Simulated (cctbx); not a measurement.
## Resonant diffraction in Yb2Mn3Sb3O14

Space group C2/m (no. 12), a = 12.0970 Å, b = 7.3810 Å, c = 7.2430 Å, α = 90.00°, β = 123.88°, γ = 90.00°.

```
atom  mult.       x       y       z  Ueq (Å²)
 Yb1      4     3/4     3/4       0    0.0168
 Sb1      4     1/4     3/4     1/2    0.0201
 Sb2      2       0     1/2       0    0.0111
 Mn1      2       0       0     1/2    0.0190
 Mn2      2       0       0       0    0.0141
 Mn3      2       0     1/2     1/2    0.0231
  O1      8  0.8660  0.3030  0.4059    0.0366
  O2      8  0.8741  0.7026  0.8153    0.0217
  O3      4  0.6741     1/2  0.4436    0.0413
  O4      4  0.0965     1/2  0.8534    0.0338
  O5      4  0.3773     1/2  0.1251    0.0180
```

The model is made up (kin elements in a known structure type, no relaxation), so it says nothing on whether the phase exists.

Calculated with cctbx: free-atom f′ and f″ from the Sasaki tables, no fine structure; amplitudes in electrons.

| E (eV) | F 3 1 0 | F 0 2 0 | F 1 1 0 | F 2 2 0 |
| --- | --- | --- | --- | --- |
| 8344 | 57.4 | 185.2 | 63.9 | 565.0 |
| 8694 | 57.1 | 177.0 | 63.6 | 558.5 |
| 8824 | 57.0 | 170.5 | 63.6 | 552.6 |
| 8884 | 57.0 | 165.0 | 63.5 | 547.3 |
| 8914 | 57.0 | 159.2 | 63.5 | 541.7 |
| 8929 | 57.0 | 153.5 | 63.5 | 536.1 |
| 8936 | 56.9 | 148.3 | 63.5 | 531.0 |
| 8940 | 56.9 | 142.6 | 63.5 | 525.5 |
| 8948 | 56.9 | 146.2 | 63.5 | 528.3 |
| 8952 | 56.9 | 152.1 | 63.5 | 534.2 |
| 8959 | 56.9 | 157.4 | 63.5 | 539.5 |
| 8974 | 56.9 | 163.2 | 63.5 | 545.3 |
| 9004 | 56.9 | 168.9 | 63.5 | 551.2 |
| 9094 | 56.9 | 176.0 | 63.4 | 558.5 |
| 9344 | 56.8 | 182.5 | 63.3 | 565.7 |

**Question.** Which edge is crossed, and why do the reflections move as they do?

The L3 edge of Yb. The edge is at 8944 eV. f′ of Yb falls from -12.1 e at 8824 eV to -19.2 e at 4 eV below it, and f″ steps from 3.74 to 10.53 e across it. Over that approach |F| changes by -0 % (3 1 0), -16 % (0 2 0), -0 % (1 1 0) and -5 % (2 2 0): a reflection falls where Yb scatters in phase with the total and rises where it scatters against it; it hardly moves where the Yb term is small or cancels by symmetry. Above the edge the larger f″ enters the imaginary part, where it can add to or cancel the other atoms' f″. The structure is centrosymmetric, so Friedel mates stay equal.

Measured cost: 0.24 s on 1 thread of AMD EPYC 7R13 (Zen 3), shared host (cctbx, resonant scattering, Yb2Mn3Sb3O14).

[Logs are printed without paths, hosts, clocks, repeated set-up lines and the standing remarks that a program may print on its own settings, such as how far it seeks lower states.]
